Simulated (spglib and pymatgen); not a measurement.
CsGa$_{3}$ structure problem

CsGa3: tetragonal, a = 6.4040 Å, b = 6.4040 Å, c = 15.2555 Å, α = 90.00°, β = 90.00°, γ = 90.00°.

Q: Give the spacings of the planes (-1 3 1) and (3 -2 -1) and the angle between them.

A: d(-1 3 1) = 2.008 Å, d(3 -2 -1) = 1.764 Å, angle between normals 142.4°; both lie in the zone [-1 2 -7].

Q: Compute d for (3 -1 -1) and (2 -1 0) and their interplanar angle.

A: d(3 -1 -1) = 2.008 Å, d(2 -1 0) = 2.864 Å, angle between normals 11.1°; both lie in the zone [-1 -2 -1].

Q: Compute d for (-2 3 0) and (221) and their interplanar angle.

A: d(-2 3 0) = 1.776 Å, d(221) = 2.240 Å, angle between normals 78.8°; both lie in the zone [3 2 -10].

The structure is the DFT-relaxed one (GGA, GGA+U or r2SCAN) of Materials Project entry mp-574338. Analysis: spglib and pymatgen, 0.01 Å.
